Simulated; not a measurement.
Checking a run of the unnamed code on CsFeN (Pnma, 12 atoms in the cell). The aim is a self-consistent single point with DFT, LDA (PW92), plane waves, default PAW files made with PBE.

This input was run:

Input for a build of the unnamed code from before 0.2:
```yaml
crystal:
  lattice:
    - [10.89318500, 0.00000000, 0.00000000]
    - [0.00000000, 3.52015400, 0.00000000]
    - [0.00000000, 0.00000000, 6.90735300]
  atoms:
    - { symbol: Cs, position_ang: [7.30202870, 0.88003850, 0.43150234] }
    - { symbol: Cs, position_ang: [3.59115630, 2.64011550, 6.47585066] }
    - { symbol: Cs, position_ang: [9.03774880, 2.64011550, 3.88517884] }
    - { symbol: Cs, position_ang: [1.85543620, 0.88003850, 3.02217416] }
    - { symbol: Fe, position_ang: [5.80225499, 0.88003850, 4.10697395], spin: 4.0 }
    - { symbol: Fe, position_ang: [5.09093001, 2.64011550, 2.80037905], spin: 4.0 }
    - { symbol: Fe, position_ang: [10.53752251, 2.64011550, 0.65329745], spin: 4.0 }
    - { symbol: Fe, position_ang: [0.35566249, 0.88003850, 6.25405555], spin: 4.0 }
    - { symbol: N, position_ang: [10.37771949, 0.88003850, 0.95459618] }
    - { symbol: N, position_ang: [0.51546551, 2.64011550, 5.95275682] }
    - { symbol: N, position_ang: [5.96205801, 2.64011550, 4.40827268] }
    - { symbol: N, position_ang: [4.93112699, 0.88003850, 2.49908032] }
basis:
  ecutwfc: 30.9 Ry
kpoints:
  mp_grid:
    grid: [3, 9, 5]
hamiltonian:
  xc: lda
  pseudopotentials:
    kind: paw
magnetization:
  spin_polarized: true
scf:
  occupations:
    method: gaussian
    width: 0.1 Ry
output:
  forces: true
  eigenvalues: true
  stress: true
```

Output, abridged:

```
WARN dft: RAYON_NUM_THREADS=1 ignored (pool sized by the plan → 1); use --threads N
scf.n_bands auto-derived: 97 (N_el = 120.0; filled up to band 60; 82 by the electrons, moments and atoms)
Pseudopotentials: kind: paw
Pseudopotential: Cs, paw, valence charge 9
   [... lines left out ...]
Symmetry: 8 space group operations
Space group: Pnma (ITA 62), of the structure as read, at distance tolerance 6.4e-5 Å
Magnetic group: BNS 62.441 (UNI 539), of the structure as read, at distance tolerance 6.4e-5 Å
k-points: 30 of 135
PAW frozen core: Cs, regenerated for the run's functional, and the local potential with it
PAW frozen core: Fe, regenerated for the run's functional, and the local potential with it
PAW frozen core: N, regenerated for the run's functional, and the local potential with it
Initial density: superposition of atomic densities (chi_scale 0.1, normalization cell, long waves kept (reshape's long-wave potential 0.04 eV rms))
Starting moments: Σ|m| = 16 μB on 4 of 12 sites
Initial wavefunctions: pseudopotential atomic-orbital guess
Eigensolver: davidson
Functional: x = slater, c = lda
SCF iter   1: F=—  HF=-41215.392418 eV  |F-HF|=—  |Δ(HF+E_count)|=         —  Δρ=2.02e-1 (↑2.02e-1 ↓8.08e-2)  dr2=5.72e1  dr2_m=4.69e1  M=3.342 μB ∫|m|=4.034 μB  β_m=0.30  ethr=3.10e-3  ⟨swp⟩=8.5  Hψ=26593  notcnv=0
Mixer restart at iter 1: flushing history
all-band conjugate gradients solve this SCF's bands
preconditioner: auto → Kerker (q_TF=auto, 2.391 Å⁻¹)
   [... lines left out ...]
SCF iter  15: F=—  HF=-41200.768357 eV  |F-HF|=—  |Δ(HF+E_count)|=  3.64e-10  Δρ=5.65e-7 (↑5.65e-7 ↓1.81e-7)  dr2=1.38e-9  dr2_m=1.04e-10  M=0.000 μB ∫|m|=0.000 μB  β_m=0.82  ethr=2.74e-12  ⟨swp⟩=2.0  Hψ=9876  notcnv=0  defer=35
SCF iter  16: F=-41200.768357 eV  HF=-41200.768357 eV  |F-HF|=2.91e-11  |Δ(HF+E_count)|=  2.91e-10  Δρ=9.14e-8 (↑9.14e-8 ↓7.00e-8)  dr2=8.13e-11  dr2_m=6.35e-12  M=0.000 μB ∫|m|=0.000 μB  ethr=1.15e-12  ⟨swp⟩=10.1  Hψ=19859  notcnv=0
SCF 1 converged in 16 iterations: F = -41200.768357 eV  dr2 = 8.13e-11
WARN: the starting moments were not kept: the SCF closed with an absolute magnetisation of 1.5e-5 μB, where they sum to 16 μB in size (4 sites) …
   [... lines left out ...]
Absolute magnetization: 0.0000 μB (∫|ρ↑−ρ↓|, with the PAW one-centre terms)
Free energy (F): -41200.768357 eV
Fermi energy:    8.994209 eV
   [... lines left out ...]
  atom  12  N     -0.08694874     0.00000000    -0.18296403
--- Stress (GPa, compression-positive) ---
       -1.600298       0.000000       0.000000
        0.000000       0.108104       0.000000
        0.000000       0.000000      -0.799266
  P = ⅓ Tr σ = -0.7638 GPa (-7.638 kbar)
  The stress holds the Pulay correction. Without it, at fixed plane waves, as pw.x and ABINIT print it: P = -1.0157 GPa
```

Question: Can these results be used? Check the input.

Answer: The run is not sound. The fault is a smearing width that is far too large. A width of many tenths of an electronvolt moves electrons far across the Fermi level or the gap, and the free energy and its derivatives carry a large smearing term. To fix it, use a width small against the gap or band features. The run converged in 16 iterations without an error; against the sound input the free energy drops by 319 meV/atom, the pressure goes from -3.79 to -0.76 GPa and the largest force goes from 0.491 to 0.308 eV/Å.

The sound input it was made from differs as follows (other fixes are possible):
```diff
-    width: 0.1 Ry
+    width: 0.01 Ry
```

With that input, the run converged in 21 iterations: free energy E − TS (on the zero of these files) -41196.9412 eV; Fermi level (on the code's own zero) 8.73 eV; pressure -3.79 GPa; largest force (vector length) 0.491 eV/Å; size of the cell's spin moment 0.05 μB (DFT, LDA (PW92), plane waves, default PAW files made with PBE).

On the sound input: the starting cell comes from a database of computed structures (which also holds hypothetical and non-ambient phases and stackings), without a prior relaxation at this level. Its lattice was rescaled by a random factor within 2.5 % of one. The starting moments vanished: the run ended non-magnetic, which need not be the lowest state. The program warned that a starting moment was not kept. With a pressure of about -4 GPa the cell is away from its equilibrium volume at this level. The unnamed code's pressure includes its estimate of the finite-basis (Pulay) stress.
